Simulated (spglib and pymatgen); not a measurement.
Simulated powder pattern, Co Kα, λ = 1.79026 Å (kinematic, ideal powder, no thermal factors, no anomalous dispersion; the 14 strongest lines at most, above 1 %, up to 2θ = 90°):

| 2θ (°) | I/Imax (%) |
|---|---|
| 29.66 | 19 |
| 33.41 | 9.5 |
| 34.90 | 15 |
| 35.07 | 11 |
| 36.49 | 85 |
| 36.65 | 78 |
| 39.57 | 11 |
| 39.68 | 10.0 |
| 42.33 | 58 |
| 42.55 | 100 |
| 52.84 | 14 |
| 61.54 | 12 |
| 61.58 | 52 |
| 77.54 | 10 |

Q: To which candidate does the pattern belong?
A. Mg(AlCl4)2, C2/c (No. 15), a = 17.0758 Å, b = 8.0466 Å, c = 11.6627 Å, α = γ = 90.00°, β = 130.64°
B. RbMgCl3, P6₃/mmc (No. 194), a = b = 7.0952 Å, c = 17.6088 Å, α = β = 90.00°, γ = 120.00°
C. KHg5Cl11, C2/m (No. 12), a = 11.7672 Å, b = 14.2467 Å, c = 6.5411 Å, α = γ = 90.00°, β = 118.02°
D. KMgCl3, Pnma (No. 62), a = 6.9985 Å, b = 9.9160 Å, c = 6.9559 Å, α = β = γ = 90.00°

A: D, KMgCl3, Pnma (No. 62), a = 6.9985 Å, b = 9.9160 Å, c = 6.9559 Å, α = β = γ = 90.00°

Other candidates: RbMgCl3, DFT-relaxed, Materials Project mp-662499; KHg5Cl11, DFT-relaxed, Materials Project mp-1211367; Mg(AlCl4)2, DFT-relaxed, Materials Project mp-542463.

The structure is the DFT-relaxed one (GGA, GGA+U or r2SCAN) of Materials Project entry mp-27865. Analysis: spglib and pymatgen, 0.01 Å.
